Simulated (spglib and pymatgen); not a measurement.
```
CELL_PARAMETERS angstrom
     -3.04214     3.04214     2.48276
      3.04214    -3.04214     2.48276
      3.04214     3.04214    -2.48276
ATOMIC_POSITIONS crystal
  Ta 0.66135 0.16135 0.82270
  Ta 0.33865 0.83865 0.17730
  Ta 0.16135 0.33865 0.50000
  Ta 0.83865 0.66135 0.50000
  Co 0.25000 0.25000 0.00000
  Co 0.75000 0.75000 0.00000
```

### Question
Compute the reciprocal basis b1, b2, b3 (a_i·b_j = 2π δ_ij).

### Answer
rows in 1/Å:
```
0.0000  1.0327  1.2654
1.0327  0.0000  1.2654
1.0327  1.0327  0.0000
```

Zone volume 2.699 Å⁻³.

### Question
Reduce the Γ-centred 6×6×6 Monkhorst–Pack mesh by symmetry and time reversal: how many points are left?

### Answer
30 of 216.

Coordinates from mp-574 of the Materials Project (computed, not measured). By spglib and pymatgen, symprec 0.01 Å.
